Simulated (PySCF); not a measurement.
Vertical excitations of a molecule C8H8 from TDA-PBE/def2-SVPD (PySCF), as energy in eV (oscillator strength): 3.90 (0.000), 4.46 (0.000), 4.57 (0.901), 5.03 (0.000), 5.21 (0.000), 5.38 (0.002). Lowest triplet (TDA): 1.76 eV. Coordinates come from a PBE-D3(BJ)/def2-SVP optimisation. The values are those of a single conformer.

Identify the compound among the candidates.
(A) C=c1ccc(=C)cc1
(B) C#C/C=C/CC#CC
(C) C#CC(C)=C=CC=C
(D) C=C=C1C=CCC1=C

A, C=c1ccc(=C)cc1
